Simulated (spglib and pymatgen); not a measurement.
YbHo2Se4 in Pnma

Space group Pnma (No. 62); a = 13.4815 Å, b = 4.0425 Å, c = 13.7771 Å, α = 90.00°, β = 90.00°, γ = 90.00°

| atom | site | symmetry | x | y | z |
|---|---|---|---|---|---|
| Yb | 4c | .m. | 0.1291 | 0.7500 | 0.0816 |
| Ho | 4c | .m. | 0.1081 | 0.2500 | 0.4175 |
| Ho | 4c | .m. | 0.1482 | 0.2500 | 0.7967 |
| Se | 4c | .m. | 0.2144 | 0.2500 | 0.2358 |
| Se | 4c | .m. | 0.2448 | 0.7500 | 0.4755 |
| Se | 4c | .m. | 0.4703 | 0.2500 | 0.3839 |
| Se | 4c | .m. | 0.0351 | 0.2500 | 0.6182 |

List all atoms of the conventional cell.

28 atoms, in fractional coordinates:

```tsv
atom	x	y	z
Yb	0.1291	0.7500	0.0816
Yb	0.3709	0.2500	0.5816
Yb	0.6291	0.7500	0.4184
Yb	0.8709	0.2500	0.9184
Ho	0.1081	0.2500	0.4175
Ho	0.3919	0.7500	0.9175
Ho	0.6081	0.2500	0.0825
Ho	0.8919	0.7500	0.5825
Ho	0.1482	0.2500	0.7967
Ho	0.3518	0.7500	0.2967
Ho	0.6482	0.2500	0.7033
Ho	0.8518	0.7500	0.2033
Se	0.2144	0.2500	0.2358
Se	0.2856	0.7500	0.7358
Se	0.7144	0.2500	0.2642
Se	0.7856	0.7500	0.7642
Se	0.2448	0.7500	0.4755
Se	0.2552	0.2500	0.9755
Se	0.7448	0.7500	0.0245
Se	0.7552	0.2500	0.5245
Se	0.0297	0.7500	0.8839
Se	0.4703	0.2500	0.3839
Se	0.5297	0.7500	0.6161
Se	0.9703	0.2500	0.1161
Se	0.0351	0.2500	0.6182
Se	0.4649	0.7500	0.1182
Se	0.5351	0.2500	0.8818
Se	0.9649	0.7500	0.3818
```

Coordinates from mp-1194224 of the Materials Project (computed, not measured). Worked out with spglib and pymatgen to 0.01 Å.
